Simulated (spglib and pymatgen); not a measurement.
Space group I4/mmm (No. 139); a = b = 3.823 Å, c = 9.619 Å, α = β = γ = 90.00°

| atom | site | symmetry | x | y | z |
|---|---|---|---|---|---|
| Tm | 2a | 4/mmm | 0.0000 | 0.0000 | 0.0000 |
| Co | 4d | -4m2 | 0.0000 | 0.5000 | 0.2500 |
| Si | 4e | 4mm | 0.0000 | 0.0000 | 0.3724 |

In the conventional cell, repeated periodically, the Tm atom at (0.0000, 0.0000, 0.0000) of the first cell is removed; no atom relaxes.

**Question.** Give the symmetry of the changed crystal and its independent sites.

**Answer.** Tetragonal, point group 4/mmm (order 16, from 16), Pearson symbol tP9. Sites in one of the equivalent settings:

Space group P4/mmm (No. 123); a = 3.823 Å, b = 3.823 Å, c = 9.619 Å, α = 90.00°, β = 90.00°, γ = 90.00°

```
atom  site  symmetry       x       y       z
----  ----  --------  ------  ------  ------
Co      4i      2mm.  0.0000  0.5000  0.2500
Si      2h       4mm  0.5000  0.5000  0.1276
Si      2g       4mm  0.0000  0.0000  0.3724
Tm      1d     4/mmm  0.5000  0.5000  0.5000
```

Structure: Materials Project mp-3262, relaxed with DFT. By spglib and pymatgen, symprec 0.01 Å.
